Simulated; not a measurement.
# C on Al(100): change of the work function

How does C on the hollow site change the work function of Al(100) as the layer fills?

Main program and level: unnamed code; plane-wave DFT, PBE, built-in PAW.

Most raw output is cut from this account.

### Step 1. Starting point

The cell holds 4 atoms: 4 Al. Cell: a = 2.864 Å, b = 2.864 Å, c = 24.075 Å, α = 90.0°, β = 90.0°, γ = 90.0°. Vacuum lies along c.

### Step 2. The clean slab

The bare slab comes first, as the zero from which every change is counted. The two lowest layers are held at bulk places and the upper ones relax. The dipole correction removes the false field that a one-sided slab makes across the periodic vacuum, so each face gets a flat vacuum level of its own.

input.yaml reads:

```yaml
crystal:
  lattice:
    - [2.8637824638, 0.0, 0.0]
    - [0.0, 2.8637824638, 0.0]
    - [0.0, 0.0, 24.075]
  atoms:
    - { symbol: Al, position: [0.5, 0.5, 0.3738317757] }
    - { symbol: Al, position: [0.0, 0.0, 0.4579439252] }
    - { symbol: Al, position: [0.5, 0.5, 0.5420560748] }
    - { symbol: Al, position: [0.0, 0.0, 0.6261682243] }
kpoints:
  mp_grid: { grid: [12, 12, 1] }
hamiltonian:
  xc: pbe
scf:
  occupations: { method: fermi_dirac, width: 0.1 }
  convergence: { dr2_threshold: 1.0e-08 }
efield:
  axis: 3
  dipole_correction: true
  ramp_position: 0.97
  ramp_width: 0.06
relax:
  f_tol: 0.02
  max_steps: 60
  constraints: [{ sites: [0, 1] }]
output:
  write_potential: true
  write_density: true
  volumetric_format: npy
```

Run with:

```bash
dft run input.yaml --threads 2 --pin off --max-ram 4096MiB --backend cpu --events-out ev --progress --plain --runs-dir out
```

Wall time 5.9 s (2 threads of Arm Neoverse V2, shared host); peak memory 0.36 GiB.

Relaxation path:

```csv
step,energy less that of the first step (eV),largest force component (eV/Å)
1,0.0000,0.0860
2,-0.0007,0.0199
```

Forces are held to the 8 operations that the run works with; a distortion that breaks them can't arise in this run.

The atoms that moved most (Å):

```csv
atom,dx,dy,dz,length
Al3,0.000,0.000,-0.016,0.016
Al4,0.000,0.000,0.011,0.011
```

Numbers from this step:

* energy at zero smearing: -2149.0408 eV
* work function, upper face: 4.293 eV
* dipole along the normal: 3.97e-4 e·Å

Running mean over 2.025 Å of the planar mean; the ramp of the sawtooth is left out. Electron's electrostatic potential energy less the Fermi level against z:

```csv
z (Å),electron's electrostatic potential energy less the Fermi level (eV)
3.0,4.30
3.5,4.30
4.0,4.30
4.5,4.30
5.0,4.30
5.5,4.28
6.0,4.23
6.5,4.06
7.0,3.50
7.5,1.87
8.0,-0.524
8.5,-2.83
9.0,-4.18
9.5,-4.50
10.0,-4.56
10.5,-4.57
11.0,-4.58
11.5,-4.61
12.0,-4.62
12.5,-4.61
13.0,-4.56
13.5,-4.49
14.0,-4.45
14.5,-4.42
15.0,-4.25
15.5,-3.15
16.0,-0.942
16.5,1.48
17.0,3.30
17.5,4.00
18.0,4.21
18.5,4.27
19.0,4.29
19.5,4.29
20.0,4.29
20.5,4.29
21.0,4.29
```

The relaxation took 2 steps and lowered the energy by 7.4e-4 eV; the largest force on the free atoms ends at 0.020 eV/Å.

The work function of the upper face is 4.29 eV.

### Step 3. Adsorbate added, k-mesh 4×4×1, coverage 0.111 ML

System of this step: Al36C (C/Al(100)). The cell holds 37 atoms: 36 Al and 1 C. Cell: a = 8.591 Å, b = 8.591 Å, c = 24.686 Å, α = 90.0°, β = 90.0°, γ = 90.0°. Vacuum lies along c.

The clean slab as it ended is repeated in the plane and the adsorbate is set on one face; the cell's size fixes the coverage, and the k-mesh shrinks with it to keep the sampling density about even. Adsorbate and upper layers relax, since the dipole depends on the height.

input.yaml reads:

```yaml
crystal:
  lattice:
    - [8.5913473914, 0.0, 0.0]
    - [0.0, 8.5913473914, 0.0]
    - [0.0, 0.0, 24.685890355]
  atoms:
    - { symbol: Al, position: [0.1666666667, 0.1666666667, 0.364580733] }
    - { symbol: Al, position: [0.0, 0.0, 0.4466113979] }
    - { symbol: Al, position: [0.1666666667, 0.1666666667, 0.5280073855] }
    - { symbol: Al, position: [0.0, 0.0, 0.6111138848] }
    - { symbol: Al, position: [0.1666666667, 0.5, 0.364580733] }
    - { symbol: Al, position: [0.0, 0.3333333333, 0.4466113979] }
    - { symbol: Al, position: [0.1666666667, 0.5, 0.5280073855] }
    - { symbol: Al, position: [0.0, 0.3333333333, 0.6111138848] }
[... 25 atom lines left out ...]
    - { symbol: Al, position: [0.6666666667, 0.6666666667, 0.4466113979] }
    - { symbol: Al, position: [0.8333333333, 0.8333333333, 0.5280073855] }
    - { symbol: Al, position: [0.6666666667, 0.6666666667, 0.6111138848] }
    - { symbol: C, position: [0.1666666667, 0.1666666667, 0.635419267] }
kpoints:
  mp_grid: { grid: [4, 4, 1] }
hamiltonian:
  xc: pbe
scf:
  occupations: { method: fermi_dirac, width: 0.1 }
  convergence: { dr2_threshold: 1.0e-08 }
efield:
  axis: 3
  dipole_correction: true
  ramp_position: 0.97
  ramp_width: 0.06
relax:
  f_tol: 0.02
  max_steps: 60
  constraints:
    - { sites: [0, 1, 4, 5, 8, 9, 12, 13, 16, 17, 20, 21, 24, 25, 28, 29, 32, 33] }
output:
  write_potential: true
  write_density: true
  volumetric_format: npy
```

Elapsed: 3.8 min, on 2 threads; peak memory 2.3 GiB.

Relaxation path:

```csv
step,energy less that of the first step (eV),largest force component (eV/Å)
1,0.0000,1.3183
2,-0.2002,0.9937
3,-0.3549,0.4235
4,-0.4019,0.1853
5,-0.4052,0.0616
6,-0.4059,0.0032
```

Forces are held to the 8 operations that the run works with; a distortion that breaks them can't arise in this run.

The atoms that moved most (Å):

```csv
atom,dx,dy,dz,length
C37,0.000,0.000,-0.539,0.539
Al12,0.000,0.000,0.060,0.060
Al28,0.000,0.000,0.060,0.060
Al32,0.000,0.000,0.060,0.060
Al24,0.000,0.000,0.060,0.060
Al15,0.053,0.000,0.021,0.057
Al7,0.000,0.053,0.021,0.057
Al27,-0.053,0.000,0.021,0.057
```

The relaxed structure:

```xyz
37
Lattice="8.5913 0.0000 0.0000 0.0000 8.5913 0.0000 0.0000 0.0000 24.6859" Properties=species:S:1:pos:R:3
Al    1.4319    1.4319    9.0000
Al    0.0000    0.0000   11.0250
Al    1.4319    1.4319   13.0205
Al   -0.0356   -0.0356   15.0951
Al    1.4319    4.2957    9.0000
Al    0.0000    2.8638   11.0250
Al    1.4319    4.3485   13.0557
Al   -0.0356    2.8994   15.0951
Al    1.4319    7.1595    9.0000
Al    0.0000    5.7276   11.0250
Al    1.4319    7.1066   13.0557
Al   -0.0002    5.7276   15.1460
Al    4.2957    1.4319    9.0000
Al    2.8638    0.0000   11.0250
Al    4.3485    1.4319   13.0557
Al    2.8994   -0.0356   15.0951
Al    4.2957    4.2957    9.0000
Al    2.8638    2.8638   11.0250
Al    4.3007    4.3007   13.0229
Al    2.8994    2.8994   15.0951
Al    4.2957    7.1595    9.0000
Al    2.8638    5.7276   11.0250
Al    4.3007    7.1544   13.0229
Al    2.8640    5.7276   15.1460
Al    7.1595    1.4319    9.0000
Al    5.7276    0.0000   11.0250
Al    7.1066    1.4319   13.0557
Al    5.7276   -0.0002   15.1460
Al    7.1595    4.2957    9.0000
Al    5.7276    2.8638   11.0250
Al    7.1544    4.3007   13.0229
Al    5.7276    2.8640   15.1460
Al    7.1595    7.1595    9.0000
Al    5.7276    5.7276   11.0250
Al    7.1544    7.1544   13.0229
Al    5.7276    5.7276   15.0734
C     1.4319    1.4319   15.1468
```

This step gave:

```yaml
energy_at_zero_smearing: -19591.1725 eV
work_function_upper_face: 4.195 eV
work_function_lower_face: 4.312 eV
dipole_along_the_normal: 0.04786 e·Å
step_between_the_vacuum_levels: -0.1173 eV
```

Running mean over 2.025 Å of the planar mean; the ramp of the sawtooth is left out. Table of electron's electrostatic potential energy less the Fermi level by z:

```csv
z (Å),electron's electrostatic potential energy less the Fermi level (eV)
4,4.31
5,4.31
6,4.25
7,3.52
8,-0.497
9,-4.16
10,-4.55
11,-4.58
12,-4.60
13,-4.53
14,-4.54
15,-4.73
16,-1.45
17,3.15
18,4.11
19,4.19
20,4.19
21,4.19
```

The relaxation took 6 steps and lowered the energy by 0.41 eV; the largest force on the free atoms ends at 0.0032 eV/Å.

The covered face has 4.19 eV, -0.10 eV against the clean one; the bare back face has moved by +0.01 eV, a measure of how thin the slab is. The added atoms end 0.0 Å over the highest substrate atom on average, so this is no overlayer any more.

### Step 4. Adsorbate added, k-mesh 6×6×1, coverage 0.25 ML

System of this step: Al16C (C/Al(100)). The cell holds 17 atoms: 16 Al and 1 C. Cell: a = 5.728 Å, b = 5.728 Å, c = 24.686 Å, α = 90.0°, β = 90.0°, γ = 90.0°. Vacuum lies along c.

Another coverage, to see how the dipoles act on each other as their distance changes.

input.yaml reads:

```yaml
crystal:
  lattice:
    - [5.7275649276, 0.0, 0.0]
    - [0.0, 5.7275649276, 0.0]
    - [0.0, 0.0, 24.685890355]
  atoms:
    - { symbol: Al, position: [0.25, 0.25, 0.364580733] }
    - { symbol: Al, position: [0.0, 0.0, 0.4466113979] }
    - { symbol: Al, position: [0.25, 0.25, 0.5280073855] }
    - { symbol: Al, position: [0.0, 0.0, 0.6111138848] }
    - { symbol: Al, position: [0.25, 0.75, 0.364580733] }
    - { symbol: Al, position: [0.0, 0.5, 0.4466113979] }
    - { symbol: Al, position: [0.25, 0.75, 0.5280073855] }
    - { symbol: Al, position: [0.0, 0.5, 0.6111138848] }
    - { symbol: Al, position: [0.75, 0.25, 0.364580733] }
    - { symbol: Al, position: [0.5, 0.0, 0.4466113979] }
    - { symbol: Al, position: [0.75, 0.25, 0.5280073855] }
    - { symbol: Al, position: [0.5, 0.0, 0.6111138848] }
    - { symbol: Al, position: [0.75, 0.75, 0.364580733] }
    - { symbol: Al, position: [0.5, 0.5, 0.4466113979] }
    - { symbol: Al, position: [0.75, 0.75, 0.5280073855] }
    - { symbol: Al, position: [0.5, 0.5, 0.6111138848] }
    - { symbol: C, position: [0.25, 0.25, 0.635419267] }
kpoints:
  mp_grid: { grid: [6, 6, 1] }
hamiltonian:
  xc: pbe
scf:
  occupations: { method: fermi_dirac, width: 0.1 }
  convergence: { dr2_threshold: 1.0e-08 }
efield:
  axis: 3
  dipole_correction: true
  ramp_position: 0.97
  ramp_width: 0.06
relax:
  f_tol: 0.02
  max_steps: 60
  constraints: [{ sites: [0, 1, 4, 5, 8, 9, 12, 13] }]
output:
  dos: { projected: true, e_range: [-8, 4] }
  write_potential: true
  write_density: true
  volumetric_format: npy
  elf: true
```

It took 76 s on 2 threads; peak memory 0.96 GiB; 2.4 min of CPU time.

The steps of the relaxation:

```csv
step,energy less that of the first step (eV),largest force component (eV/Å)
1,0.0000,1.3537
2,-0.2493,1.0936
3,-0.4388,0.4949
4,-0.5015,0.1319
5,-0.5045,0.0672
6,-0.5066,0.0031
```

The run keeps the 8 symmetry operations that it works with, so distortions that break them were not tested.

The atoms that moved most (Å):

```csv
atom,dx,dy,dz,length
C17,0.000,0.000,-0.554,0.554
Al4,-0.049,-0.049,0.054,0.088
Al12,0.049,-0.049,0.054,0.088
Al8,-0.049,0.049,0.054,0.088
Al16,0.049,0.049,0.054,0.088
Al15,0.000,0.000,-0.056,0.056
Al7,0.000,0.000,-0.052,0.052
Al11,0.000,0.000,-0.052,0.052
```

The relaxed structure:

```cif
data_structure
_symmetry_space_group_name_H-M 'P 1'
_symmetry_Int_Tables_number 1
_cell_length_a 5.7276
_cell_length_b 5.7276
_cell_length_c 24.6859
_cell_angle_alpha 90.000
_cell_angle_beta 90.000
_cell_angle_gamma 90.000
_cell_volume 809.82
loop_
_atom_site_label
_atom_site_type_symbol
_atom_site_fract_x
_atom_site_fract_y
_atom_site_fract_z
_atom_site_occupancy
Al1 Al 0.25000 0.25000 0.36458 1
Al2 Al 0.00000 0.00000 0.44661 1
Al3 Al 0.25000 0.25000 0.52800 1
Al4 Al 0.99141 0.99141 0.61328 1
Al5 Al 0.25000 0.75000 0.36458 1
Al6 Al 0.00000 0.50000 0.44661 1
Al7 Al 0.25000 0.75000 0.52589 1
Al8 Al 0.99141 0.50859 0.61328 1
Al9 Al 0.75000 0.25000 0.36458 1
Al10 Al 0.50000 0.00000 0.44661 1
Al11 Al 0.75000 0.25000 0.52589 1
Al12 Al 0.50859 0.99141 0.61328 1
Al13 Al 0.75000 0.75000 0.36458 1
Al14 Al 0.50000 0.50000 0.44661 1
Al15 Al 0.75000 0.75000 0.52574 1
Al16 Al 0.50859 0.50859 0.61328 1
C17 C 0.25000 0.25000 0.61297 1
```

Numbers from this step:

- energy at zero smearing: -8845.9948 eV
- work function, upper face: 4.029 eV
- work function, lower face: 4.262 eV
- dipole along the normal: 0.04221 e·Å
- step between the vacuum levels: -0.2328 eV

The density of states has structure finer than the step of the table below, so its rows give means over 0.25 eV, whole bins alone (the curve runs from -8 to 1.98 eV). Peaks (eV: height): -7.250: 12.5, -4.750: 13.1, -4.450: 18.3, -2.650: 16.4, -1.920: 17.8, -0.510: 14.3, 0.030: 15.9.

Table of density of states by energy, zero at the Fermi level; means over each step:

energy (eV), density of states (states/eV a cell) and a bar from the least value:
```
    -7.75        2.3 
    -7.50        3.0 ##
    -7.25        5.4 ###########
    -7.00        3.5 ####
    -6.75        3.6 #####
    -6.50        5.8 ############
    -6.25        5.6 ############
    -6.00        2.8 ##
    -5.75        5.7 ############
    -5.50        4.3 #######
    -5.25        4.8 #########
    -5.00        5.5 ###########
    -4.75        6.0 #############
    -4.50        6.6 ###############
    -4.25        4.3 #######
    -4.00        6.4 ###############
    -3.75        4.2 #######
    -3.50        6.0 #############
    -3.25        5.8 ############
    -3.00        7.0 #################
    -2.75        7.8 ####################
    -2.50        6.3 ##############
    -2.25        5.0 ##########
    -2.00        9.8 ###########################
    -1.75        5.6 ############
    -1.50        5.7 ############
    -1.25        6.1 ##############
    -1.00        6.2 ##############
    -0.75        7.1 #################
    -0.50        9.4 #########################
    -0.25        5.5 ###########
     0.00        9.9 ###########################
     0.25        7.6 ###################
     0.50        6.2 ##############
     0.75        7.6 ###################
     1.00        6.8 ################
     1.25       10.7 ##############################
     1.50        7.4 ##################
     1.75        6.7 ################
```

Projected DOS per atom over height of the atomic layer and energy from the Fermi level. Layers: Al4 Al4 Al4 Al4C from below.

Ten even steps from '0' (0.111 states/eV) to '9' (0.591 states/eV), each cell a mean:
```
6444
9887
8446
7345
8666
9585
6445
7234
9756
5433
7565
5357
4534
4334
4456
3335
2423
2222
2446
1222
1332
0110
```
Columns: height of the atomic layer (Å) from 9 to 15.1; rows upwards: energy from the Fermi level (eV) from -7.96 to 1.95.

Valence density in the ca plane at fractional y = 0.250, with atoms of Al and C within 0.2 Å of it. It is the smooth field of the valence electrons, not physical close to the nuclei.

Ten steps, logarithmic in the rise over the least value, from '0' (0.0 e/Å³) to '9' (1.7 e/Å³), each cell a mean:
```
00012345555555555555554444443210000000000000
00012455555555555555555444433210000000000000
00013454445554455544455444432210000000000000
00013444334544445543355444332110000000000000
00013454445554455544455444432210000000000000
00012455555555555555555444433210000000000000
00012345555555555555555445443210000000000000
00012345555555555555555555543210000000000000
00012345555555555555555677764210000000000000
00012455455554455554456789875310000000000000
00013454345544445543357899985310000000000000
00013454345544445543357899985310000000000000
00012455455554455554456789875310000000000000
00012345555555555555555667754210000000000000
00012345555555555555554555543210000000000000
```
Columns run along c (16.0 Å, from fractional 0.25 to 0.89 of the cell), rows up along a (5.7 Å). Atoms in or near the plane, at fractional coordinates: Al at (0.36, 0.25), Al at (0.53, 0.25), Al at (0.36, 0.75), Al at (0.53, 0.75), C at (0.61, 0.25).

ELF in the ca plane at fractional y = 0.250, with atoms of Al and C within 0.2 Å of it. It is the smooth field of the valence electrons, not physical close to the nuclei.

Values, 8 rows by 16 columns, each cell a mean:
```
0.05 0.40 0.74 0.61 0.54 0.52 0.61 0.60 0.38 0.33 0.21 0.04 0.00 0.00 0.00 0.00
0.09 0.59 0.50 0.24 0.39 0.35 0.30 0.24 0.48 0.31 0.21 0.05 0.01 0.00 0.00 0.00
0.08 0.55 0.57 0.30 0.43 0.38 0.38 0.31 0.47 0.31 0.21 0.05 0.01 0.00 0.00 0.00
0.04 0.35 0.73 0.66 0.57 0.56 0.63 0.62 0.34 0.37 0.22 0.04 0.00 0.00 0.00 0.00
0.05 0.42 0.75 0.62 0.55 0.52 0.62 0.46 0.46 0.69 0.38 0.04 0.00 0.00 0.00 0.00
0.11 0.63 0.52 0.24 0.39 0.34 0.33 0.17 0.74 0.53 0.54 0.06 0.00 0.00 0.00 0.00
0.09 0.59 0.59 0.30 0.43 0.38 0.42 0.21 0.70 0.65 0.51 0.05 0.00 0.00 0.00 0.00
0.04 0.36 0.74 0.66 0.58 0.55 0.63 0.52 0.38 0.60 0.32 0.04 0.00 0.00 0.00 0.00
```
Columns run along c (16.0 Å, from fractional 0.25 to 0.89 of the cell), rows up along a (5.7 Å). Atoms in or near the plane, at fractional coordinates: Al at (0.36, 0.25), Al at (0.53, 0.25), Al at (0.36, 0.75), Al at (0.53, 0.75), C at (0.61, 0.25).

Electrostatic potential energy in the ca plane at fractional y = 0.250, with atoms of Al and C within 0.2 Å of it. With pseudopotentials it is smooth inside the atoms' cores, unlike the true potential.

Values in eV, 8 rows by 16 columns, each cell a mean:
```
  4   3  -4  -7   0   0  -4  -7   0   0   3   4   4   4   4   4
  4   2 -13 -13  -2   1 -12 -13  -1   2   3   4   4   4   4   4
  4   2 -12 -14  -1   1 -12 -14  -1   2   3   4   4   4   4   4
  4   3  -2  -3   0   0  -2  -3   0   0   2   4   4   4   4   4
  4   3  -4  -7   0   0  -4  -8  -1  -2   3   4   4   4   4   4
  4   2 -13 -13  -2   1 -12 -13 -10 -17   2   4   4   4   4   4
  4   2 -12 -14  -1   1 -11 -14  -7 -14   3   4   4   4   4   4
  4   3  -2  -3   0   0  -2  -4   0  -1   3   4   4   4   4   4
```
Columns run along c (16.0 Å, from fractional 0.25 to 0.89 of the cell; values clipped at the 3rd and 97th percentile), rows up along a (5.7 Å). Atoms in or near the plane, at fractional coordinates: Al at (0.36, 0.25), Al at (0.53, 0.25), Al at (0.36, 0.75), Al at (0.53, 0.75), C at (0.61, 0.25).

The relaxation took 6 steps and lowered the energy by 0.51 eV; the largest force on the free atoms ends at 0.0031 eV/Å.

By hand: a sheet of dipoles makes a step −p/(ε₀A) in the electron's potential. With e/ε₀ = 180.95 V·Å, p = 0.04221 e·Å and A = 32.80 Å², that is −180.95 × (0.04221) / 32.80 = -0.233 eV, and the two vacuum levels of the run differ by -0.233 eV.

The covered face has 4.03 eV, -0.26 eV against the clean one; the bare back face has moved by -0.04 eV, a measure of how thin the slab is. The added atoms end 0.0 Å under the highest substrate atom on average, so this is no overlayer any more.

(Continued in part 2 of 2.)

[Logs are printed without paths, hosts, clocks, repeated set-up lines and the standing remarks that a program may print on its own settings, such as how far it seeks lower states.]

[Hosts, paths, dates, database ids (printed as entryN), source tags and the programs' standing remarks are cut or masked in the printed files.]

[Maps of the electrostatic potential energy from the program leave out the sawtooth potential of an applied field or a dipole correction, so their vacuum need not be flat; planar profiles and work functions include it.]

[The density of states shown here was stored with 400 of the rows of the run's finer table, so its peaks can read low, often by over a quarter, or be missed, and its means over a window can be off by a tenth or more.]
